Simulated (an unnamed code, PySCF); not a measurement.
Breaking a bond: NaH, singlet.

- RHF/cc-pVDZ (unnamed code)
- RKS-B3LYP/6-31G* = restricted B3LYP/6-31G*, spherical d in PySCF 2.14.0
- FCI = full CI/cc-pVDZ, frozen core in the unnamed code

Energies relative to the lowest point of each curve near equilibrium, in mEh:

| R / Å | RHF | RKS-B3LYP/6-31G* |
|---|---|---|
| 1.51 | 23.5 | 19.6 |
| 1.64 | 9.3 | 7.2 |
| 1.94 | 0.0 | 0.3 |
| 2.20 | 5.3 | 6.6 |
| 2.86 | 35.1 | 35.5 |
| 3.09 | 46.3 | 45.6 |
| 3.48 | 64.2 | 60.9 |
| 3.78 | 76.7 | 70.9 |
| 4.63 | 106.3 | 92.1 |
| 5.17 | 120.8 | 101.0 |
| 6.59 | 146.9 | 114.0 |
| 7.67 | 161.7 | 118.0 |

Task: What does FCI give at the same points?

Result: 1.51: 22.9; 1.64: 9.1; 1.94: 0.0; 2.20: 4.6; 2.86: 29.3; 3.09: 37.5; 3.48: 48.5; 3.78: 54.3; 4.63: 61.1; 5.17: 62.1; 6.59: 62.7; 7.67: 62.7 (mEh).

The restricted form behind RHF, RKS-B3LYP/6-31G* keeps the bonding electrons paired and can't separate into open-shell fragments.
